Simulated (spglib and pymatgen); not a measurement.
```
CELL_PARAMETERS angstrom
      4.01782     2.31969     6.97212
     -4.01782     2.31969     6.97212
      0.00000    -4.63937     6.97212
ATOMIC_POSITIONS crystal
  Ho 0.50000 0.50000 0.50000
  Ho 0.00000 0.00000 0.00000
  Al 0.43187 0.64708 0.83208
  Al 0.56813 0.35292 0.16792
  Al 0.83208 0.43187 0.64708
  Al 0.16792 0.56813 0.35292
  Al 0.64708 0.83208 0.43187
  Al 0.35292 0.16792 0.56813
  Al 0.66792 0.85292 0.06813
  Al 0.33208 0.14708 0.93187
  Al 0.85292 0.06813 0.66792
  Al 0.14708 0.93187 0.33208
  Al 0.06813 0.66792 0.85292
  Al 0.93187 0.33208 0.14708
  Al 0.25000 0.25000 0.25000
  Al 0.75000 0.75000 0.75000
  Au 0.75000 0.07481 0.42519
  Au 0.25000 0.92519 0.57481
  Au 0.42519 0.75000 0.07481
  Au 0.57481 0.25000 0.92519
  Au 0.07481 0.42519 0.75000
  Au 0.92519 0.57481 0.25000
```

Question: Compute the reciprocal basis b1, b2, b3 (a_i·b_j = 2π δ_ij).

Answer: rows in 1/Å:
```
 0.7819   0.4514   0.3004
-0.7819   0.4514   0.3004
 0.0000  -0.9029   0.3004
```

Zone volume 0.6362 Å⁻³.

Question: Reduce the Γ-centred 8×8×8 Monkhorst–Pack mesh by symmetry and time reversal: how many points are left?

Answer: 65 of 512.

Question: Which high-symmetry points and path would a band plot use?

Answer: This is not unique; one that fits is the path of Hinuma et al. (seekpath, lattice type hR1): Γ–T, T–H_2, H_0–L, L–Γ, Γ–S_0, S_2–F, F–Γ.

```
point      k1       k2      k3
-----  ------  -------  ------
Γ      0.0000   0.0000  0.0000
T      0.5000   0.5000  0.5000
H_2    0.7595   0.2405  0.5000
H_0    0.5000  -0.2405  0.2405
L      0.5000   0.0000  0.0000
S_0    0.3702  -0.3702  0.0000
S_2    0.6298   0.0000  0.3702
F      0.5000   0.0000  0.5000
```

Coordinates from mp-16621 of the Materials Project (computed, not measured). (spglib and pymatgen; tolerance 0.01 Å.)
